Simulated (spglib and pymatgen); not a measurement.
```yaml
crystal:
  lattice:
    - [4.89245, 0.00000, 0.00000]
    - [0.00000, 5.49957, 0.00000]
    - [-4.85337, 0.00000, 11.83257]
  atoms:
    - { symbol: Ta, position: [0.85690, 0.38060, 0.35790] }
    - { symbol: Ta, position: [0.85690, 0.61940, 0.85790] }
    - { symbol: Sb, position: [0.34980, 0.11870, 0.85470] }
    - { symbol: Sb, position: [0.34980, 0.88130, 0.35470] }
    - { symbol: Sb, position: [0.56510, 0.72400, 0.10660] }
    - { symbol: Sb, position: [0.56510, 0.27600, 0.60660] }
    - { symbol: Sb, position: [0.15130, 0.77150, 0.60600] }
    - { symbol: Sb, position: [0.15130, 0.22850, 0.10600] }
    - { symbol: O, position: [0.34740, 0.06810, 0.00980] }
    - { symbol: O, position: [0.34740, 0.93190, 0.50980] }
    - { symbol: O, position: [0.17240, 0.43080, 0.50860] }
    - { symbol: O, position: [0.17240, 0.56920, 0.00860] }
    - { symbol: O, position: [0.36140, 0.09890, 0.69640] }
    - { symbol: O, position: [0.36140, 0.90110, 0.19640] }
    - { symbol: O, position: [0.53330, 0.40210, 0.19760] }
    - { symbol: O, position: [0.53330, 0.59790, 0.69760] }
    - { symbol: O, position: [0.09580, 0.83010, 0.80040] }
    - { symbol: O, position: [0.09580, 0.16990, 0.30040] }
    - { symbol: O, position: [0.00540, 0.66940, 0.29770] }
    - { symbol: O, position: [0.00540, 0.33060, 0.79770] }
    - { symbol: O, position: [0.68840, 0.89350, 0.90350] }
    - { symbol: O, position: [0.68840, 0.10650, 0.40350] }
    - { symbol: O, position: [0.61860, 0.60850, 0.40670] }
    - { symbol: O, position: [0.61860, 0.39150, 0.90670] }
```

Give the reciprocal lattice vectors (with 2π) and the volume of the Brillouin zone.

rows in 1/Å:
```
1.2843  0.0000  0.5268
0.0000  1.1425  0.0000
0.0000  0.0000  0.5310
```

Zone volume 0.7791 Å⁻³.

Reduce the Γ-centred 10×8×4 Monkhorst–Pack mesh by symmetry and time reversal: how many points are left?

110 of 320.

Coordinates from mp-1217944 of the Materials Project (computed, not measured). (spglib and pymatgen; tolerance 0.01 Å.)
